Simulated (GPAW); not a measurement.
A self-consistent single point of the (001) slab of TiAl (cut from a parent of space group no. 123; 4 atoms in the cell) with GPAW.

Computed with PBEsol, GPAW PAW datasets PBEsol (made by gpaw-setup) (plane waves; GPAW).

```yaml
crystal:
  lattice:
    - [2.86106, 0.00000, 0.00000]
    - [0.00000, 2.86106, 0.00000]
    - [0.00000, 0.00000, 20.09960]
  atoms:
    - { symbol: Ti, position: [0.50000, 0.50000, 0.34827] }
    - { symbol: Ti, position: [0.50000, 0.50000, 0.55058] }
    - { symbol: Al, position: [0.00000, 0.00000, 0.44942] }
    - { symbol: Al, position: [0.00000, 0.00000, 0.65173] }
```

Reference input (self-consistent single point, DFT PBE, plane waves, GPAW PAW datasets PBE (gpaw-data 1.0.1)): mode = pw; ecut = 850 eV; xc = PBE; kpts = 8 8 1; mesh shift (steps) = 0 0 0; occupations.name = fermi-dirac; occupations.width = 0.05 eV; nbands = -8; convergence.density = 1e-05 e/electron; symmetry.symmorphic = false; symmetry.tolerance = 0.0005; maxiter = 120. This run's input differs from it in these lines:

```diff
@@ -15,3 +15,3 @@
 calc = GPAW(mode={'name': 'pw', 'ecut': 850},
-            xc='PBE',
+            xc='PBEsol',
             kpts={'size': (8, 8, 1), 'gamma': True},
```

Its files differ too (potentials: GPAW PAW datasets PBEsol (made by gpaw-setup)).

Output, abridged:

```
     iter     time        total  log10-change:
                         energy   eigst   dens
iter:   1 --:--:--   -23.459064
iter:   2 --:--:--   -23.296106   -0.60  -1.02
iter:   3 --:--:--   -22.603849   -1.19  -1.06
iter:   4 --:--:--   -22.157506   -1.51  -1.11
iter:   5 --:--:--   -21.905677   -1.21  -1.20
iter:   6 --:--:--   -21.866223   -1.25  -1.36
iter:   7 --:--:--   -21.827398   -1.55  -1.48
iter:   8 --:--:--   -21.849213   -2.08  -1.66
iter:   9 --:--:--   -21.811950   -2.19  -1.60
iter:  10 --:--:--   -21.810400   -3.13  -1.89
iter:  11 --:--:--   -21.797782c  -2.58  -1.87
iter:  12 --:--:--   -21.792976   -2.64  -2.17
iter:  13 --:--:--   -21.792533c  -3.44  -2.38
iter:  14 --:--:--   -21.791135c  -3.45  -2.45
iter:  15 --:--:--   -21.791127c  -3.99  -2.80
iter:  16 --:--:--   -21.791112c  -4.00  -2.89
iter:  17 --:--:--   -21.791007c  -4.43  -3.18
   [... 6 lines left out ...]
iter:  24 --:--:--   -21.791045c  -6.41  -4.12
iter:  25 --:--:--   -21.791044c  -6.77  -4.19
iter:  26 --:--:--   -21.791041c  -6.79  -4.28
iter:  27 --:--:--   -21.791042c  -7.00  -4.63
iter:  28 --:--:--   -21.791042c  -7.62c -4.74
iter:  29 --:--:--   -21.791043c  -7.89c -4.81
iter:  30 --:--:--   -21.791042c  -8.08c -4.61
iter:  31 --:--:--   -21.791042c  -8.66c -5.25c
Converged after 31 iterations.

Dipole moment: (0.000000, 0.000000, 0.010869) |e|*Ang

Energy contributions relative to reference atoms: (reference = -59575.750749)

Kinetic:         +9.679540
Potential:       -7.359486
External:        +0.000000
XC:             -24.042587
Entropy (-ST):   -0.049183
Local:           -0.043917
SIC:             +0.000000
--------------------------
Free energy:    -21.815634
Extrapolated:   -21.791042

Showing only first 2 kpts
 Kpt  Band  Eigenvalues  Occupancy
  0    13     -0.03077    2.00000
  0    14      0.16639    1.99995
  0    15      0.69343    1.03746
  0    16      1.11698    0.00045

  1    13      0.11193    1.99998
  1    14      0.20330    1.99990
  1    15      0.66748    1.28856
  1    16      1.10550    0.00057

Fermi level: 0.69718

No gap
No difference between direct/indirect transitions
Energy (eV): -21.791042

Forces in eV/Ang:
  0 Ti    0.00000    0.00000    0.63024
  1 Ti    0.00000    0.00000    0.41036
  2 Al    0.00000    0.00000   -0.43854
  3 Al    0.00000    0.00000   -0.60257

Stress tensor:
     0.026398     0.000000    -0.000000
     0.000000     0.026398     0.000000
    -0.000000     0.000000     0.017947
Stress (GPa, Voigt): [ 4.2294  4.2294  2.8754  0.     -0.      0.    ]
```

The run converged in 31 iterations. GPAW prints stress with tension positive. Against the reference run the largest force goes from 0.476 to 0.630 eV/Å.

The starting cell comes from a database of computed structures (which also holds hypothetical and non-ambient phases and stackings), without a prior relaxation at this level. The slab is cut from that crystal, and its faces are unrelaxed. Its lattice was rescaled in the plane by a random factor within 2.5 % of one. Spin polarisation is off. The two faces of this cut differ, and no dipole correction was used.

Cost on one core of a shared machine: roughly 50 s.
